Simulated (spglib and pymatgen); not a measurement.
This cell was written in a non-standard basis with a shifted origin.

```cif
data_LiMoO2
_chemical_formula_sum 'Li1 Mo1 O2'
_space_group_name_H-M_alt 'P 1'
_space_group_IT_number 1
_cell_length_a 10.81847
_cell_length_b 5.58363
_cell_length_c 5.58363
_cell_angle_alpha 151.284
_cell_angle_beta 25.138
_cell_angle_gamma 165.642
loop_
_space_group_symop_operation_xyz
  'x, y, z'
loop_
_atom_site_label
_atom_site_type_symbol
_atom_site_fract_x
_atom_site_fract_y
_atom_site_fract_z
_atom_site_occupancy
Li1 Li 0.07416 0.46401 0.94394 1
Mo1 Mo 0.57416 0.46401 0.44394 1
O1 O 0.82055 0.46401 0.69033 1
O2 O 0.32777 0.46401 0.19755 1
```

Task: Determine the space group and list the independent atoms.

Result: Trigonal, point group -3m, Pearson symbol hR4; the primitive cell holds 4 atoms. Sites, in one of the equivalent choices of origin:

Space group R-3m, hexagonal axes (No. 166); a = 2.769 Å, b = 2.769 Å, c = 16.049 Å, α = 90.00°, β = 90.00°, γ = 120.00°

```tsv
atom	site	symmetry	x	y	z
Li	3b	-3m	0.0000	0.0000	0.5000
Mo	3a	-3m	0.0000	0.0000	0.0000
O	6c	3m	0.0000	0.0000	0.2464
```

Structure: Materials Project mp-19338, relaxed with DFT. Analysis: spglib and pymatgen, 0.01 Å.
